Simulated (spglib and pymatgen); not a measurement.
Data:

```
CELL_PARAMETERS angstrom
     10.91899     0.00000     0.00000
      0.00000    10.91899     0.00000
      0.00000     0.00000     3.52355
ATOMIC_POSITIONS crystal
  Y  0.55082 0.72952 0.50000
  Y  0.44918 0.27048 0.50000
  Y  0.27048 0.55082 0.50000
  Y  0.72952 0.44918 0.50000
  Y  0.05082 0.77048 0.50000
  Y  0.94918 0.22952 0.50000
  Y  0.77048 0.94918 0.50000
  Y  0.22952 0.05082 0.50000
  Y  0.50000 0.00000 0.00000
  Y  0.00000 0.50000 0.00000
  Al 0.70378 0.20378 0.00000
  Al 0.29622 0.79622 0.00000
  Al 0.79622 0.70378 0.00000
  Al 0.20378 0.29622 0.00000
  Al 0.50000 0.50000 0.00000
  Al 0.00000 0.00000 0.00000
  C  0.63289 0.13289 0.50000
  C  0.36711 0.86711 0.50000
  C  0.86711 0.63289 0.50000
  C  0.13289 0.36711 0.50000
  C  0.16240 0.66240 0.00000
  C  0.83760 0.33760 0.00000
  C  0.33760 0.16240 0.00000
  C  0.66240 0.83760 0.00000
```

### Question
Determine the space group and list the independent atoms.

### Answer
Tetragonal, point group 4/mmm, Pearson symbol tP24; the primitive cell holds 24 atoms. Sites, in one of the equivalent choices of origin:

Space group P4/mbm (No. 127); a = 10.919 Å, b = 10.919 Å, c = 3.524 Å, α = 90.00°, β = 90.00°, γ = 90.00°

```csv
atom,site,symmetry,x,y,z
Y,8j,m..,0.2295,0.0508,0.5000
Y,2d,m.mm,0.0000,0.5000,0.0000
Al,4g,m.2m,0.2038,0.2962,0.0000
Al,2a,4/m..,0.0000,0.0000,0.0000
C,4h,m.2m,0.1329,0.3671,0.5000
C,4g,m.2m,0.3376,0.1624,0.0000
```

Structure: Materials Project mp-1190521, relaxed with DFT. Worked out with spglib and pymatgen to 0.01 Å.
